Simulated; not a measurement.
Checking a run of the unnamed code on NaCNO (R3m, 4 atoms in the cell). The aim is a self-consistent single point with DFT, PBEsol, plane waves, default PAW files made with PBE.

Cell that was meant: a = 5.4908 Å, b = 5.4908 Å, c = 5.4908 Å, α = 39.08°, β = 39.08°, γ = 39.08°.

Part of the input:

Input for the unnamed code:
```yaml
# NaCNO
crystal:
  lattice:
    - [3.470095, 2.003459, 9.571223]
    - [-3.470095, 2.003459, 9.571223]
    - [0.000000, -4.006920, 9.571223]
  atoms:
    - { symbol: Na, position: [0.494760, 0.494760, 0.494760] }
    - { symbol: C, position: [0.999213, 0.999213, 0.999213] }
    - { symbol: N, position: [0.077797, 0.077797, 0.077797] }
    - { symbol: O, position: [0.918223, 0.918223, 0.918223] }
basis:
  ecutwfc: 30.9 Ry
kpoints:
```

Log, with long lists cut:

```
WARN dft: RAYON_NUM_THREADS=1 ignored (pool sized by the plan → 1); use --threads N
   [... lines left out ...]
PAW frozen core: O, regenerated for the run's functional, and the local potential with it
Initial density: superposition of atomic densities (neutral atoms: chi_scale 0, normalization atom), corrected by the library's trained network
Initial wavefunctions: pseudopotential atomic-orbital guess
Eigensolver: davidson
Functional: x = pbesol(κ = 0.804, μ = 0.12345679012345678), c = pbesol(β = 0.046)
SCF iter   1: F=—  HF=-2645.242441 eV  |F-HF|=—  |Δ(HF+E_count)|=         —  Δρ=4.79e-2  dr2=1.89e1  ethr=1.77e-3  ⟨swp⟩=3.3  Hψ=2671  notcnv=0  defer=44
all-band conjugate gradients solve this SCF's bands
preconditioner: auto → Resta (q_TF=auto, 1.708 Å⁻¹)
SCF iter   2: F=—  HF=-2654.840925 eV  |F-HF|=—  |Δ(HF+E_count)|=    9.60e0  Δρ=1.07e-1  dr2=8.22e1  ethr=1.77e-3  ⟨swp⟩=3.0  Hψ=1951  notcnv=0  defer=86  recentre
   [... lines left out ...]
WARN: the bands overlap at the fill by count (12 filled at each k-point of a channel) …
SCF 1 converged in 20 iterations: F = -2643.897368 eV  dr2 = 1.08e-8
Free energy (F): -2643.897368 eV
Internal energy: -2643.897368 eV  (E = F + TS)
E sigma→0 (E₀):  -2643.897368 eV
Fermi energy:    -3.819070 eV
--- Forces (eV/Å), atoms counted from 1 ---
  atom   1  Na    -0.00000000    -0.00000000     0.01881591
  atom   2  C      0.00000000    -0.00000005     1.35053760
  atom   3  N      0.00000000     0.00000015    -4.36184364
  atom   4  O      0.00000000    -0.00000010     2.99251154
--- Stress (GPa, compression-positive) ---
       -0.435675       0.000000       0.000000
       -0.000000      -0.435675       0.000000
        0.000000       0.000000      -8.177672
  P = ⅓ Tr σ = -3.0163 GPa (-30.163 kbar)
  The stress holds the Pulay correction. Without it, at fixed plane waves, as pw.x and ABINIT print it: P = -3.0853 GPa
```

Problem. Is this run sound? If not, what is wrong?

Solution. The run is not sound. The fault is this: lattice typed in bohr, read as angstrom. Bohr and ångström differ by a factor of 1.89; the cell that the program reads is then far too large or far too small. To fix it, give the lengths in the unit that the key or card expects. The run converged in 20 iterations without an error; against the sound input the free energy rises by 4.80 eV/atom, the pressure goes from -1.85 to -3.02 GPa, the largest force goes from 0.568 to 4.362 eV/Å and no clean gap remains on the mesh (levels overlap or are partly filled), against 4.37 eV before. The full log also holds (shortened here): “WARN: iter 2: σ=0 fill of 12 bands saw a band overlap (occupied -4.5501 eV > unoccupied -4.5588 eV) — on an unconverged iterate often a transient of an (band_overlap_at_count)” and “WARN: iter 5: σ=0 fill of 12 bands saw a band overlap (occupied -4.3918 eV > unoccupied -4.4078 eV) — on an unconverged iterate often a transient of an (band_overlap_at_count)”.

An input that runs soundly differs in these lines (not the only fix; some lines may just follow from the change or write a value another way):
```diff
-    - [3.470095, 2.003459, 9.571223]
-    - [-3.470095, 2.003459, 9.571223]
-    - [0.000000, -4.006920, 9.571223]
+    - [1.836295, 1.060185, 5.064873]
+    - [-1.836295, 1.060185, 5.064873]
+    - [0.000000, -2.120371, 5.064873]
```

With that input, the run converged in 7 iterations: free energy E − TS (on the zero of these files) -2663.1096 eV; top of the valence band (on the code's own zero) 0.80 eV; gap on the k-point mesh 4.37 eV; pressure -1.85 GPa; largest force (vector length) 0.568 eV/Å (DFT, PBEsol, plane waves, default PAW files made with PBE).

On the sound input: the starting cell comes from a database of computed structures (which also holds hypothetical and non-ambient phases and stackings), without a prior relaxation at this level. The unnamed code's pressure includes its estimate of the finite-basis (Pulay) stress.
